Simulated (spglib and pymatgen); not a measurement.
```cif
data_Ge16Ho8Nb12
_chemical_formula_sum 'Ho8 Nb12 Ge16'
_space_group_name_H-M_alt 'Pnma'
_space_group_IT_number 62
_space_group_name_Hall '-P 2ac 2n'
_cell_length_a 6.97562
_cell_length_b 13.51697
_cell_length_c 7.16150
_cell_angle_alpha 90.000
_cell_angle_beta 90.000
_cell_angle_gamma 90.000
loop_
_atom_site_label
_atom_site_type_symbol
_atom_site_symmetry_multiplicity
_atom_site_Wyckoff_symbol
_atom_site_fract_x
_atom_site_fract_y
_atom_site_fract_z
_atom_site_occupancy
Ho1 Ho 8 d 0.00280 0.09545 0.82527 1
Nb1 Nb 4 c 0.16468 0.25000 0.48728 1
Nb2 Nb 8 d 0.34053 0.12652 0.17210 1
Ge1 Ge 4 c 0.19548 0.75000 0.36263 1
Ge2 Ge 4 c 0.04035 0.25000 0.11964 1
Ge3 Ge 8 d 0.17501 0.04112 0.46198 1
```

Task: What layers does a cut along (010) meet, and what is the surface unit cell?

Result: Surface mesh 6.976 Å × 7.161 Å, angle 90.0°, area 49.96 Å². The stacking repeats (up to a lateral shift) every 13.517 Å. Layers (atoms within 0.1 Å grouped), per mesh:

```json
[
 {"layer": "1", "height (Å)": "0.00", "atoms": "Nb2", "gap to next (Å)": "0.42"},
 {"layer": "2", "height (Å)": "0.42", "atoms": "Ho2", "gap to next (Å)": "0.73"},
 {"layer": "3", "height (Å)": "1.15", "atoms": "Ge2", "gap to next (Å)": "1.11"},
 {"layer": "4", "height (Å)": "2.27", "atoms": "Ge2", "gap to next (Å)": "0.73"},
 {"layer": "5", "height (Å)": "3.00", "atoms": "Ho2", "gap to next (Å)": "0.42"},
 {"layer": "6", "height (Å)": "3.42", "atoms": "Nb2", "gap to next (Å)": "1.67"},
 {"layer": "7", "height (Å)": "5.09", "atoms": "Ge4 Nb2", "gap to next (Å)": "1.67"},
 {"layer": "8", "height (Å)": "6.76", "atoms": "Nb2", "gap to next (Å)": "0.42"},
 {"layer": "9", "height (Å)": "7.18", "atoms": "Ho2", "gap to next (Å)": "0.73"},
 {"layer": "10", "height (Å)": "7.91", "atoms": "Ge2", "gap to next (Å)": "1.11"},
 {"layer": "11", "height (Å)": "9.02", "atoms": "Ge2", "gap to next (Å)": "0.73"},
 {"layer": "12", "height (Å)": "9.76", "atoms": "Ho2", "gap to next (Å)": "0.42"},
 {"layer": "13", "height (Å)": "10.18", "atoms": "Nb2", "gap to next (Å)": "1.67"},
 {"layer": "14", "height (Å)": "11.85", "atoms": "Ge4 Nb2", "gap to next (Å)": "1.67"}
]
```

The structure is the DFT-relaxed one (GGA, GGA+U or r2SCAN) of Materials Project entry mp-1202575. Worked out with spglib and pymatgen to 0.01 Å.
